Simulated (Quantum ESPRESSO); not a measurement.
## How far to go with shifted k-point meshes: KMgH3 (P4mm, 5 atoms in the cell)

```yaml
crystal:
  lattice:
    - [3.96816, 0.00000, 0.00000]
    - [0.00000, 3.96816, 0.00000]
    - [0.00000, 0.00000, 3.96816]
  atoms:
    - { symbol: K, position: [0.00000, 0.00000, 0.01260] }
    - { symbol: Mg, position: [0.50000, 0.50000, 0.50000] }
    - { symbol: H, position: [0.50000, 0.00000, 0.50000] }
    - { symbol: H, position: [0.00000, 0.50000, 0.50000] }
    - { symbol: H, position: [0.50000, 0.50000, 0.00000] }
```

Computed with PBEsol, PseudoDojo standard norm-conserving (PBESOL) pseudopotentials (plane waves; Quantum ESPRESSO).

Base settings: ecutwfc = 85 Ry; occupations = fixed; potentials = {K: K.upf, Mg: Mg.upf, H: H.upf}; K_POINTS = automatic 3 3 3 0 0 0; nbnd = 17; conv_thr = 1e-09 Ry; mixing_beta = 0.5.

Shifted meshes do not hold Γ, so a gap read on them misses any band edge there.

Only quantities that move along the ladder and can be compared are tabulated.

The count of work is k-points × plane waves × bands × iterations; it is no time. Core times come from one kind of shared machine, to one figure; runs under 30 s give none.

The starting cell comes from a database of computed structures (which also holds hypothetical and non-ambient phases and stackings), without a prior relaxation at this level. Its lattice was rescaled by up to half a per cent. One atom was moved a little off its site on purpose.

```csv
K_POINTS,free energy less the last step's (meV/atom),pressure (GPa),gap on the mesh (eV),count of work / last,core time / last (rough)
automatic 2 2 2 1 1 1,20.50,0.50,5.046,0.0022,–
automatic 3 3 3 1 1 1,2.22,0.27,3.158,0.015,–
automatic 4 4 4 1 1 1,0.08,0.26,3.807,0.013,–
automatic 5 5 5 1 1 1,0.01,0.26,2.715,0.044,–
automatic 6 6 6 1 1 1,0.00,0.26,3.140,0.044,–
automatic 7 7 7 1 1 1,0.00,0.26,2.559,0.099,0.1
automatic 8 8 8 1 1 1,0.00,0.26,2.832,0.088,0.09
automatic 9 9 9 1 1 1,0.00,0.26,2.490,0.19,0.2
automatic 10 10 10 1 1 1,0.00,0.26,2.676,0.16,0.2
automatic 11 11 11 1 1 1,0.00,0.26,2.453,0.31,0.3
automatic 12 12 12 1 1 1,0.00,0.26,2.588,0.28,0.3
automatic 13 13 13 1 1 1,0.00,0.26,2.432,0.43,0.5
automatic 15 15 15 1 1 1,0.00,0.26,2.418,0.71,0.7
automatic 18 18 18 1 1 1,0.00,0.26,2.472,1.0,1
```

Coarsest K_POINTS that holds the pressure within 0.2 GPa of the last step, with all finer ones: automatic 3 3 3 1 1 1, at 0.015 of the last step's count of work; the step before is off by 0.24 GPa.

Coarsest K_POINTS that holds the free energy within 1 meV/atom of the last step, with all finer ones: automatic 4 4 4 1 1 1, at 0.013 of the last step's count of work; the step before is off by 2.2 meV/atom.

The gap on the mesh jumps up and down from mesh to mesh; it is no smooth measure of convergence.
